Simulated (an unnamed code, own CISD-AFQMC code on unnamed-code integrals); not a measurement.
CH3NS, SMILES `N[C]S` (excited triplet; N–C–S–H torsion 65°) (charge 0, multiplicity 3). This triplet is an excited state, 1.85 eV above the relaxed singlet at the level frozen-core CCSD(T)/cc-pVTZ // PBE0-D3(BJ)/def2-TZVP (unnamed code).

Cartesian coordinates (Å):
```xyz
6

N     -0.9224     0.1907     0.4595
C      0.1182    -0.6729     0.2687
S      1.6068    -0.4242    -0.4844
H     -1.5082    -0.0223     1.2537
H     -1.4713     0.4290    -0.3604
H      2.1770     0.4997     0.3398
```
Charge 0, spin multiplicity 3.

Frozen-core correlation energies in cc-pVDZ at a geometry from PBE0-D3(BJ)/def2-TZVP, on an HF energy of -491.50314 Ha (<S^2> = 2.02). Wave-function levels are from the unnamed code, the walk from an own CISD-AFQMC code on the unnamed code integrals (time step 0.005/Ha, trial state from CCSD amplitudes, largest double 0.02).

| level | correlation energy (mHa) |
|---|---|
| MP2 | -391.9 |
| CCSD | -431.2 |
| CCSD(T) | -443.8 |

Q: What correlation energy does phaseless AFQMC give, and where does it lie among these levels?

A: -446.0 ± 0.3 mHa (one standard error). AFQMC minus each level: MP2 -54.1 mHa, CCSD -14.8 mHa, CCSD(T) -2.2 mHa.
